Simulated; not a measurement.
Output of an unnamed-code run (abridged):

```
WARN dft: RAYON_NUM_THREADS=1 ignored (pool sized by the plan → 1); use --threads N
Pseudopotentials: kind: paw
Pseudopotential: Sb, paw, valence charge 15
Pseudopotential: O, paw, valence charge 6
Pseudopotential: F, paw, valence charge 7
Crystal: 8 atoms, lattice volume = 98.631 Å³
Basis set: ecut = 420 eV, 1927 PW (Γ)
Bands: 42, of which v1, the nominal top of the filled ones, is band 34 counted from 1 (33 counted from 0)
Symmetry: 2 space group operations
Space group: Cc (ITA 9), of the structure as read, at distance tolerance 4.6e-5 Å
k-points: 39 of 125 (time reversal used)
PAW frozen core: Sb, regenerated for the run's functional, and the local potential with it
PAW frozen core: O, regenerated for the run's functional, and the local potential with it
PAW frozen core: F, regenerated for the run's functional, and the local potential with it
Initial density: superposition of atomic densities (neutral atoms: chi_scale 0, normalization atom), corrected by the library's trained network
Initial wavefunctions: pseudopotential atomic-orbital guess
Eigensolver: davidson
Functional: x = slater, c = lda
SCF iter   1: F=—  HF=-16476.850788 eV  |F-HF|=—  |Δ(HF+E_count)|=         —  Δρ=1.93e-2  dr2=2.84e-1  ethr=1.77e-3  ⟨swp⟩=4.1  Hψ=6060  notcnv=0  defer=232
all-band conjugate gradients solve this SCF's bands
preconditioner: auto → Resta (q_TF=auto, 2.564 Å⁻¹)
SCF iter   2: F=—  HF=-16476.767796 eV  |F-HF|=—  |Δ(HF+E_count)|=   8.30e-2  Δρ=4.89e-3  dr2=8.18e-3  ethr=4.18e-4  ⟨swp⟩=2.0  Hψ=2576  notcnv=0  defer=233
SCF iter   3: F=—  HF=-16476.765519 eV  |F-HF|=—  |Δ(HF+E_count)|=   2.28e-3  Δρ=2.21e-3  dr2=2.22e-3  ethr=1.20e-5  ⟨swp⟩=2.0  Hψ=2939  notcnv=0  defer=234
SCF iter   4: F=—  HF=-16476.764919 eV  |F-HF|=—  |Δ(HF+E_count)|=   6.00e-4  Δρ=8.67e-4  dr2=5.89e-4  ethr=3.27e-6  ⟨swp⟩=2.9  Hψ=2902  notcnv=0  defer=234
SCF iter   5: F=—  HF=-16476.764805 eV  |F-HF|=—  |Δ(HF+E_count)|=   1.14e-4  Δρ=2.24e-4  dr2=4.27e-5  ethr=8.66e-7  ⟨swp⟩=2.0  Hψ=2250  notcnv=0  defer=204
SCF iter   6: F=—  HF=-16476.764807 eV  |F-HF|=—  |Δ(HF+E_count)|=   2.22e-6  Δρ=6.19e-5  dr2=3.12e-6  ethr=6.28e-8  ⟨swp⟩=2.0  Hψ=2036  notcnv=0  defer=107
SCF iter   7: F=—  HF=-16476.764808 eV  |F-HF|=—  |Δ(HF+E_count)|=   9.77e-7  Δρ=4.12e-5  dr2=1.14e-6  ethr=4.58e-9  ⟨swp⟩=2.0  Hψ=2413  notcnv=0  defer=107
SCF iter   8: F=-16476.764808 eV  HF=-16476.764808 eV  |F-HF|=7.28e-10  |Δ(HF+E_count)|=   2.53e-7  Δρ=5.98e-6  dr2=2.43e-8  ethr=1.47e-10  ⟨swp⟩=11.7  Hψ=9259  notcnv=0
SCF 1 converged in 8 iterations: F = -16476.764808 eV  dr2 = 2.43e-8
SCF converged after 8 iterations
Free energy (F): -16476.764808 eV
Harris-Foulkes:  -16476.764808 eV  (|F-HF|=7.28e-10)
Internal energy: -16476.764808 eV  (E = F + TS)
E sigma→0 (E₀):  -16476.764808 eV
Fermi energy:    6.132329 eV
--- Per-component energies (eV) ---
  E_band       = -486.245054
  E_kinetic    = 1529.873584
  E_local      = -5908.017263  (includes V_loc(G=0)·N_el)
  E_nonlocal   = 1103.864876
  E_hartree    = 2429.905286
  E_xc         = -718.201826
  E_vxc        = -765.799585  (∫ρ·V_xc dr)
  E_paw        = -9837.354137  (= ΣΔE_a)
  E_vpaw       = -1306.000108  (= ΣTr[D̂ρ^β])
  E_aug_tail   = 0.014015  (compensation charges beyond the density's cutoff)
  E_ewald      = -5078.581180
  E_core_change = 1.731836  (= ΣΔE_core)
  E_smearing   = -0.000000  (= −TS)
  E_closure    = 0.000000  (closes the sum)
  Σ components = -16476.764808   (vs F -16476.764808, Δ=0.00e0)
--- Forces (eV/Å), atoms counted from 1 ---
  atom   1  Sb    -0.01776218    -0.07746306     0.01543092
  atom   2  Sb    -0.01776218     0.07746306     0.01543092
  atom   3  O      0.00210404     0.07971565    -0.01198925
  atom   4  O      0.00210404    -0.07971565    -0.01198925
  atom   5  O     -0.04428299    -0.03700609    -0.00155074
  atom   6  O     -0.04428299     0.03700609    -0.00155074
  atom   7  F      0.05992767    -0.03424909    -0.00188408
  atom   8  F      0.05992767     0.03424909    -0.00188408
  max |Σ_I F_I| component: 2.69e-5 eV/Å
--- Stress (GPa, compression-positive) ---
       -0.229627       0.000000      -0.043267
        0.000000       0.020302      -0.000000
       -0.043268      -0.000000      -0.721135
  P = ⅓ Tr σ = -0.3102 GPa (-3.102 kbar)
  The stress holds the Pulay correction. Without it, at fixed plane waves, as pw.x and ABINIT print it: P = -1.3689 GPa
--- Band table (eV; the first three rows and the last of 39) ---
  k-point 0: bands = ["-22.3654", "-22.3320", "-22.1466", "-22.1041", "-21.9925", "-21.9671", "-21.9472", "-21.9138", "-21.8889", "-21.8613", "-16.4824", "-15.7840", "-12.1189", "-10.6117", "-9.7491", "-9.2533", "-4.7920", "-0.5977", "-0.4244", [...]
  k-point 1: bands = ["-22.3454", "-22.3109", "-22.1677", "-22.1256", "-21.9900", "-21.9694", "-21.9447", "-21.9174", "-21.8872", "-21.8642", "-16.4135", "-15.8465", "-11.9846", "-10.6917", "-9.9017", "-9.3875", "-4.3239", "-0.6011", "-0.3038", [...]
  k-point 2: bands = ["-22.2927", "-22.2577", "-22.2202", "-22.1821", "-21.9836", "-21.9757", "-21.9372", "-21.9267", "-21.8808", "-21.8718", "-16.2340", "-16.0162", "-11.6057", "-11.0815", "-9.9327", "-9.6858", "-3.2034", "-1.8412", "0.4859", [...]
  k-point 38: bands = ["-22.2993", "-22.2670", "-22.1998", "-22.1879", "-21.9832", "-21.9762", "-21.9333", "-21.9302", "-21.8772", "-21.8752", "-16.1874", "-16.0161", "-11.5043", "-11.2089", "-10.0293", "-9.7105", "-2.6835", "-2.4865", "0.3109", [...]
```

The structure:

```xyz
8
Lattice="4.2835 -2.5648 0.0000 4.2835 2.5648 0.0000 -3.0811 0.0000 4.4889" Properties=species:S:1:pos:R:3 pbc="T T T"
Sb     1.9196    -1.4400     3.8122
Sb     3.4601     1.4400     1.5677
O      0.6722    -0.5961     2.6318
O      2.2127     0.5961     0.3873
O      2.1020     2.1576     2.6919
O      3.6426    -2.1576     0.4475
F      3.2789    -0.2876     2.6983
F      4.8194     0.2876     0.4539
```

Task: What input produced this log?

Result: Other spellings and defaults could give the same log, and not every line can be read from it. The input that was run (DFT, LDA (PW92), plane waves, default PAW files made with PBE):

Input for the unnamed code:
```yaml
crystal:
  lattice:
    - [4.28347600, -2.56478700, 0.00000000]
    - [4.28347600, 2.56478700, 0.00000000]
    - [-3.08110800, 0.00000000, 4.48886100]
  atoms:
    - { symbol: Sb, position: [0.81022000, 0.24878000, 0.84925000] }
    - { symbol: Sb, position: [0.24878000, 0.81022000, 0.34925000] }
    - { symbol: O, position: [0.40552000, 0.17312000, 0.58629000] }
    - { symbol: O, position: [0.17312000, 0.40552000, 0.08629000] }
    - { symbol: O, position: [0.04043000, 0.88165000, 0.59969000] }
    - { symbol: O, position: [0.88165000, 0.04043000, 0.09969000] }
    - { symbol: F, position: [0.65500000, 0.54286000, 0.60112000] }
    - { symbol: F, position: [0.54286000, 0.65500000, 0.10112000] }
basis:
  ecutwfc: 420.0 eV
kpoints:
  mp_grid: { grid: [5, 5, 5] }
hamiltonian:
  xc: lda
  pseudopotentials: { kind: paw }
scf:
  occupations: { method: fixed }
output:
  forces: true
  eigenvalues: true
  stress: true
```

The starting cell comes from a database of computed structures (which also holds hypothetical and non-ambient phases and stackings), without a prior relaxation at this level. Its lattice was rescaled by up to half a per cent. Spin-orbit coupling is off. The unnamed code's pressure includes its estimate of the finite-basis (Pulay) stress. Without the estimate this run gives -1.37 GPa.

The unnamed code is a program for electronic structure.
